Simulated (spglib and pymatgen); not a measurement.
# TiH₈(NF₃)₂ in P-3m1

Space group P-3m1 (No. 164); a = b = 5.878 Å, c = 4.624 Å, α = β = 90.00°, γ = 120.00°

| atom | site | symmetry | x | y | z |
|---|---|---|---|---|---|
| Ti | 1a | -3m. | 0.0000 | 0.0000 | 0.0000 |
| H | 2d | 3m. | 0.3333 | 0.6667 | 0.0879 |
| H | 6i | .m. | 0.2392 | 0.4783 | 0.3862 |
| N | 2d | 3m. | 0.3333 | 0.6667 | 0.3088 |
| F | 6i | .m. | 0.3039 | 0.1519 | 0.2300 |

In the conventional cell, repeated periodically, the H atom at (0.2392, 0.4783, 0.3862) of the first cell is removed; no atom relaxes.

Which space group has the crystal after this change?

Monoclinic, point group m (order 2, from 12), Pearson symbol mS32. (No energy is implied.) Sites in one of the equivalent settings:

Space group Cm (No. 8); a = 10.182 Å, b = 5.878 Å, c = 4.624 Å, α = β = γ = 90.00°

| atom | site | symmetry | x | y | z |
|---|---|---|---|---|---|
| Ti | 2a | m | 0.0000 | 0.0000 | 0.0000 |
| H | 2a | m | 0.3333 | 0.0000 | 0.0879 |
| H | 2a | m | 0.1667 | 0.5000 | 0.9121 |
| H | 2a | m | 0.2608 | 0.5000 | 0.6138 |
| H | 4b | 1 | 0.3804 | 0.1413 | 0.3862 |
| H | 4b | 1 | 0.1196 | 0.3587 | 0.6138 |
| N | 2a | m | 0.3333 | 0.0000 | 0.3088 |
| N | 2a | m | 0.1667 | 0.5000 | 0.6912 |
| F | 4b | 1 | 0.4240 | 0.2721 | 0.7700 |
| F | 4b | 1 | 0.0760 | 0.2279 | 0.2300 |
| F | 2a | m | 0.1519 | 0.0000 | 0.7700 |
| F | 2a | m | 0.3481 | 0.5000 | 0.2300 |

Structure: Materials Project mp-1189965, relaxed with DFT. By spglib and pymatgen, symprec 0.01 Å.
